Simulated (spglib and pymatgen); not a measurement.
VSiNi in Pnma

Space group Pnma (No. 62); a = 5.970 Å, b = 3.508 Å, c = 6.879 Å, α = β = γ = 90.00°

```csv
atom,site,symmetry,x,y,z
V,4c,.m.,0.0264,0.2500,0.6655
Si,4c,.m.,0.2706,0.2500,0.3696
Ni,4c,.m.,0.1443,0.2500,0.0601
```

All V atoms are moved by 0.15 Å along [111], the rest is kept.

Which space group has the crystal after this change?

Triclinic, point group 1 (order 1, from 8), Pearson symbol aP12. (No energy is implied.) Sites in one of the equivalent settings:

Space group P1 (No. 1); a = 3.5084 Å, b = 5.9702 Å, c = 6.8794 Å, α = β = γ = 90.00°

```json
[
 {"atom": "V", "site": "1a", "symmetry": "1", "x": "0.7346", "y": "0.9582", "z": "0.3191"},
 {"atom": "V", "site": "1a", "symmetry": "1", "x": "0.2346", "y": "0.0110", "z": "0.6502"},
 {"atom": "V", "site": "1a", "symmetry": "1", "x": "0.2346", "y": "0.5110", "z": "0.8191"},
 {"atom": "V", "site": "1a", "symmetry": "1", "x": "0.7346", "y": "0.4582", "z": "0.1502"},
 {"atom": "Si", "site": "1a", "symmetry": "1", "x": "0.7500", "y": "0.7294", "z": "0.6304"},
 {"atom": "Si", "site": "1a", "symmetry": "1", "x": "0.2500", "y": "0.2706", "z": "0.3696"},
 {"atom": "Si", "site": "1a", "symmetry": "1", "x": "0.2500", "y": "0.7706", "z": "0.1304"},
 {"atom": "Si", "site": "1a", "symmetry": "1", "x": "0.7500", "y": "0.2294", "z": "0.8696"},
 {"atom": "Ni", "site": "1a", "symmetry": "1", "x": "0.7500", "y": "0.8557", "z": "0.9399"},
 {"atom": "Ni", "site": "1a", "symmetry": "1", "x": "0.2500", "y": "0.1443", "z": "0.0601"},
 {"atom": "Ni", "site": "1a", "symmetry": "1", "x": "0.2500", "y": "0.6443", "z": "0.4399"},
 {"atom": "Ni", "site": "1a", "symmetry": "1", "x": "0.7500", "y": "0.3557", "z": "0.5601"}
]
```

Structure: Materials Project mp-1095532, relaxed with DFT. (spglib and pymatgen; tolerance 0.01 Å.)
